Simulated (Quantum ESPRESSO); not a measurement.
Quantum ESPRESSO run on KCl (Fm-3m, 2 atoms in the cell): self-consistent single point

Method of the run: PBE, SSSP 1.1.2 efficiency (PBE) pseudopotentials (plane waves; Quantum ESPRESSO).

Input as run:

```fortran
&control
  calculation = 'scf'
  prefix = 'scf'
  outdir = './work'
  pseudo_dir = './'
  tprnfor = .true.
  tstress = .true.
/
&system
  ibrav = 2
  celldm(1) = 11.8863773239
  nat = 2
  ntyp = 2
  ecutwfc = 50
  ecutrho = 400
  occupations = 'smearing'
  smearing = 'fermi-dirac'
  degauss = 0.0036749
/
&electrons
  conv_thr = 1.0d-9
  mixing_beta = 0.3
/
ATOMIC_SPECIES
K     39.0983  K.pbe-spn-kjpaw_psl.1.0.0.UPF
Cl    35.4500  cl_pbe_v1.4.uspp.F.UPF
ATOMIC_POSITIONS crystal
K     0.0000000000    0.0000000000    0.0000000000
Cl    0.5000000000    0.5000000000    0.5000000000
K_POINTS automatic
6 6 6  0 0 0
```

The program printed (abridged):

```
     file K.pbe-spn-kjpaw_psl.1.0.0.UPF: wavefunction(s)  3S renormalized
     G-vector sticks info
     --------------------
     sticks:   dense  smooth     PW     G-vecs:    dense   smooth      PW
     Sum        1945     967    295                56833    19987    3287

     bravais-lattice index     =            2
     lattice parameter (alat)  =      11.8864  a.u.
     unit-cell volume          =     419.8446 (a.u.)^3
     number of atoms/cell      =            2
     number of atomic types    =            2
     number of electrons       =        16.00
     number of Kohn-Sham states=           12
     kinetic-energy cutoff     =      50.0000  Ry
     charge density cutoff     =     400.0000  Ry
     scf convergence threshold =      1.0E-09
     mixing beta               =       0.3000
     number of iterations used =            8  plain     mixing
     Exchange-correlation=  SLA  PW   PBX  PBC
                           (   1   4   3   4   0   0   0)

     crystal axes: (cart. coord. in units of alat)
               a(1) = (  -0.500000   0.000000   0.500000 )
               a(2) = (   0.000000   0.500000   0.500000 )
               a(3) = (  -0.500000   0.500000   0.000000 )

     reciprocal axes: (cart. coord. in units 2 pi/alat)
               b(1) = ( -1.000000 -1.000000  1.000000 )
               b(2) = (  1.000000  1.000000  1.000000 )
               b(3) = ( -1.000000  1.000000 -1.000000 )

     ./K.pbe-spn-kjpaw_psl.1.0.0.UPF
     Pseudo is Projector augmented-wave + core cor, Zval =  9.0
     Shape of augmentation charge: PSQ
     Using radial grid of 1165 points,  6 beta functions with:
     Q(r) pseudized with 0 coefficients

     ./cl_pbe_v1.4.uspp.F.UPF
     Pseudo is Ultrasoft + core correction, Zval =  7.0
     Using radial grid of  909 points,  6 beta functions with:
     Q(r) pseudized with  8 coefficients,  rinner =    1.300   1.300   1.300
                                                       1.300   1.300

     atomic species   valence    mass     pseudopotential
     K                 9.00    39.09830     K ( 1.00)
     Cl                7.00    35.45000     Cl( 1.00)

     48 Sym. Ops., with inversion, found

   Cartesian axes

     site n.     atom                  positions (alat units)
         1        K      tau(   1) = (   0.0000000   0.0000000   0.0000000  )
         2        Cl     tau(   2) = (  -0.5000000   0.5000000   0.5000000  )

     number of k points=    16  Fermi-Dirac smearing, width (Ry)=  0.0037
                       cart. coord. in units 2pi/alat
        k(    1) = (   0.0000000   0.0000000   0.0000000), wk =   0.0092593
        k(    2) = (  -0.1666667   0.1666667  -0.1666667), wk =   0.0740741
        k(    3) = (  -0.3333333   0.3333333  -0.3333333), wk =   0.0740741
   [... 13 lines left out ...]

     Dense  grid:    56833 G-vectors     FFT dimensions: (  54,  54,  54)

     Smooth grid:    19987 G-vectors     FFT dimensions: (  40,  40,  40)

     Initial potential from superposition of free atoms

     starting charge      15.9812, renormalised to      16.0000

     negative rho (up, down):  1.505E-02 0.000E+00

     Self-consistent Calculation

     iteration #  1     ecut=    50.00 Ry     beta= 0.30
     Davidson diagonalization with overlap
     ethr =  1.00E-02,  avg # of iterations =  6.4

     Threshold (ethr) on eigenvalues was too large:
     Diagonalizing with lowered threshold

     Davidson diagonalization with overlap
     ethr =  4.68E-04,  avg # of iterations =  3.2

     negative rho (up, down):  1.524E-02 0.000E+00

     total energy              =    -146.58561634 Ry
     estimated scf accuracy    <       0.07198587 Ry

     iteration #  2     ecut=    50.00 Ry     beta= 0.30
     Davidson diagonalization with overlap
     ethr =  4.50E-04,  avg # of iterations =  2.0

     negative rho (up, down):  1.511E-02 0.000E+00

     total energy              =    -146.58814414 Ry
     estimated scf accuracy    <       0.01278186 Ry

     iteration #  3     ecut=    50.00 Ry     beta= 0.30
     Davidson diagonalization with overlap
     ethr =  7.99E-05,  avg # of iterations =  6.9

     negative rho (up, down):  1.456E-02 0.000E+00

     total energy              =    -146.59099840 Ry
     estimated scf accuracy    <       0.00169287 Ry

   [... 5 blocks of this kind left out ...]

     iteration #  9     ecut=    50.00 Ry     beta= 0.30
     Davidson diagonalization with overlap
     ethr =  2.25E-10,  avg # of iterations =  2.0

     negative rho (up, down):  1.459E-02 0.000E+00

     total energy              =    -146.59122035 Ry
     estimated scf accuracy    <          1.9E-09 Ry

     iteration # 10     ecut=    50.00 Ry     beta= 0.30
     Davidson diagonalization with overlap
     ethr =  1.19E-11,  avg # of iterations =  2.5

     negative rho (up, down):  1.459E-02 0.000E+00

     End of self-consistent calculation

          k = 0.0000 0.0000 0.0000 (  2445 PWs)   bands (ev):

   -26.2737 -11.2040  -9.7352  -9.7352  -9.7352   0.9154   0.9154   0.9154
     6.1098   9.2834   9.2834   9.2835

          k =-0.1667 0.1667-0.1667 (  2535 PWs)   bands (ev):

   -26.2711 -11.2555  -9.7377  -9.7377  -9.6706   0.6013   0.8294   0.8294
     6.7449   9.1150   9.6253   9.6254

   [... 14 blocks of this kind left out ...]

     the Fermi energy is     2.3348 ev

!    total energy              =    -146.59122037 Ry
     estimated scf accuracy    <          9.8E-11 Ry
     smearing contrib. (-TS)   =      -0.00000000 Ry
     internal energy E=F+TS    =    -146.59122037 Ry

     The total energy is F=E-TS. E is the sum of the following terms:
     one-electron contribution =     -28.56602331 Ry
     hartree contribution      =      19.89168323 Ry
     xc contribution           =     -20.80220933 Ry
     ewald contribution        =     -61.69570367 Ry
     one-center paw contrib.   =     -55.41896728 Ry

     convergence has been achieved in  10 iterations

     negative rho (up, down):  1.459E-02 0.000E+00

     Forces acting on atoms (cartesian axes, Ry/au):

     atom    1 type  1   force =     0.00000000    0.00000000   -0.00000000
     atom    2 type  2   force =     0.00000000    0.00000000    0.00000000

     Total force =     0.000000     Total SCF correction =     0.000000

     negative rho (up, down):  1.459E-02 0.000E+00
          total   stress  (Ry/bohr**3)                   (kbar)     P=        6.70
   0.00004555  -0.00000000  -0.00000000            6.70       -0.00       -0.00
  -0.00000000   0.00004555   0.00000000           -0.00        6.70        0.00
  -0.00000000   0.00000000   0.00004555           -0.00        0.00        6.70

   JOB DONE.
```

The run converged in 10 iterations.

The starting cell has typed, rounded lattice constants, without a prior relaxation at this level.
